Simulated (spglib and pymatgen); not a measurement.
Space group I4/mmm (No. 139); a = 4.018 Å, b = 4.018 Å, c = 9.879 Å, α = 90.00°, β = 90.00°, γ = 90.00°

```tsv
atom	site	symmetry	x	y	z
Tm	2a	4/mmm	0.0000	0.0000	0.0000
Si	4e	4mm	0.0000	0.0000	0.3790
Rh	4d	-4m2	0.0000	0.5000	0.2500
```

All Rh atoms are moved by 0.15 Å along [111], the rest is kept.

Question: Give the symmetry of the changed crystal and its independent sites.

Answer: Monoclinic, point group m (order 2, from 16), Pearson symbol mS10. Sites in one of the equivalent settings:

Space group Cm (No. 8); a = 5.682 Å, b = 5.682 Å, c = 5.698 Å, α = 90.00°, β = 119.91°, γ = 90.00°

```tsv
atom	site	symmetry	x	y	z
Tm	2a	m	0.0000	0.0000	0.0000
Si	2a	m	0.1210	0.5000	0.2420
Si	2a	m	0.3790	0.0000	0.7580
Rh	4b	1	0.0000	0.2500	0.5263
```

The structure is the DFT-relaxed one (GGA, GGA+U or r2SCAN) of Materials Project entry mp-8528. Worked out with spglib and pymatgen to 0.01 Å.
